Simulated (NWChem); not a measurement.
```csv
,SMILES,formula,geometry optimised at
A,[SiH3]C=C=CN,C3H7NSi,PBE0/def2-SVP
B,C=C([SiH3])Cl,C2H5ClSi,PBE-D3(BJ)/def2-SVP
C,FB(Cl)Cl,BCl2F,PBE0/def2-SVP
D,[CH3][Al]([SiH3])[Cl],CH6AlClSi,PBE-D3(BJ)/def2-SVP
```

**Question.** Rank by dipole moment, lowest first, as NWChem gives it at BP86/6-31G*. Flexible species stand in one conformer each, which need not be the lowest.

**Answer.** C (0.13 D), B (1.46 D), D (2.13 D), A (2.40 D)
